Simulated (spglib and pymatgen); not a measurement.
**GdAg in Pm-3m**

```cif
data_AgGd
_chemical_formula_sum 'Gd1 Ag1'
_space_group_name_H-M_alt 'Pm-3m'
_space_group_IT_number 221
_space_group_name_Hall '-P 4 2 3'
_cell_length_a 3.65400
_cell_length_b 3.65400
_cell_length_c 3.65400
_cell_angle_alpha 90.000
_cell_angle_beta 90.000
_cell_angle_gamma 90.000
loop_
_atom_site_label
_atom_site_type_symbol
_atom_site_symmetry_multiplicity
_atom_site_Wyckoff_symbol
_atom_site_fract_x
_atom_site_fract_y
_atom_site_fract_z
_atom_site_occupancy
Gd1 Gd 1 a 0.00000 0.00000 0.00000 1
Ag1 Ag 1 b 0.50000 0.50000 0.50000 1
```

Q: Describe the stacking of atomic layers parallel to (001) and the surface mesh of an ideal cut.

A: Surface mesh 3.654 Å × 3.654 Å, angle 90.0°, area 13.35 Å². The stacking repeats (up to a lateral shift) every 3.654 Å. Layers (atoms within 0.1 Å grouped), per mesh:

```json
[
 {"layer": "1", "height (Å)": "0.00", "atoms": "Ag", "gap to next (Å)": "1.83"},
 {"layer": "2", "height (Å)": "1.83", "atoms": "Gd", "gap to next (Å)": "1.83"}
]
```

The structure is the DFT-relaxed one (GGA, GGA+U or r2SCAN) of Materials Project entry mp-542779. By spglib and pymatgen, symprec 0.01 Å.
